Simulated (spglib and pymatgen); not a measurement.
```yaml
crystal:
  lattice:
    - [-5.13281, 6.03152, 3.06062]
    - [5.13281, -6.03152, 3.06062]
    - [5.13281, 6.03152, -3.06062]
  atoms:
    - { symbol: La, position: [0.86842, 0.76989, 0.63831] }
    - { symbol: La, position: [0.13158, 0.23011, 0.36169] }
    - { symbol: La, position: [0.63158, 0.26989, 0.90147] }
    - { symbol: La, position: [0.36842, 0.73011, 0.09853] }
    - { symbol: Ge, position: [0.52305, 0.25000, 0.27305] }
    - { symbol: Ge, position: [0.47695, 0.75000, 0.72695] }
    - { symbol: Ge, position: [0.97695, 0.25000, 0.72695] }
    - { symbol: Ge, position: [0.02305, 0.75000, 0.27305] }
    - { symbol: Ge, position: [0.75000, 0.75000, 0.00000] }
    - { symbol: Ge, position: [0.25000, 0.25000, 0.00000] }
    - { symbol: Ge, position: [0.39833, 0.15647, 0.55480] }
    - { symbol: Ge, position: [0.60167, 0.84353, 0.44520] }
    - { symbol: Ge, position: [0.10167, 0.65647, 0.75814] }
    - { symbol: Ge, position: [0.89833, 0.34353, 0.24186] }
    - { symbol: Ir, position: [0.64060, 0.61070, 0.25130] }
    - { symbol: Ir, position: [0.35940, 0.38930, 0.74870] }
    - { symbol: Ir, position: [0.85940, 0.11070, 0.97010] }
    - { symbol: Ir, position: [0.14060, 0.88930, 0.02990] }
    - { symbol: Ir, position: [0.25000, 0.75000, 0.50000] }
    - { symbol: Ir, position: [0.75000, 0.25000, 0.50000] }
```

**Question.** Compute the reciprocal basis b1, b2, b3 (a_i·b_j = 2π δ_ij).

**Answer.** rows in 1/Å:
```
0.0000  0.5209  1.0265
0.6121  0.0000  1.0265
0.6121  0.5209  0.0000
```

Zone volume 0.6545 Å⁻³.

**Question.** Reduce the Γ-centred 8×8×8 Monkhorst–Pack mesh by symmetry and time reversal: how many points are left?

**Answer.** 95 of 512.

The structure is the DFT-relaxed one (GGA, GGA+U or r2SCAN) of Materials Project entry mp-621659. Analysis: spglib and pymatgen, 0.01 Å.
